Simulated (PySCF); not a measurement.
Gas-phase reaction: GeH2Cl2 + GeCl4 = 2 GeCl3 + H2

Energies from PySCF, thermal terms from the rigid-rotor harmonic-oscillator model, ideal gas at 1 bar. † marks an energy on the PBE0/def2-TZVP geometry and frequencies; other levels use their own. MP2 freezes the core. 6-31G* has spherical d functions here. Open shells (unrestricted): GeCl3 (multiplicity 2); the rest are closed-shell singlets. B3LYP is the form with VWN-RPA correlation. Ge: all electrons, no relativistic terms. GeCl3: computed as isolated molecules; such fragments, hydroxides, amides, oligomers or adducts are transient or little studied in the gas. MP2 isn't extrapolated to the basis-set limit.

ωB97X-V/def2-TZVP† gives ΔH°(298 K) = 248 kJ.

Problem. What do PBE0/def2-QZVP†, MP2/def2-TZVPP†, B3LYP/6-31G* give?

Solution. PBE0/def2-QZVP†: 214 kJ; MP2/def2-TZVPP†: 255 kJ; B3LYP/6-31G*: 180 kJ. For scale, ΔH°(298 K) is 248 kJ at this level, 228 kJ at ωB97M-V/def2-TZVP†, and runs from 127 to 259 kJ over the 19 levels computed.
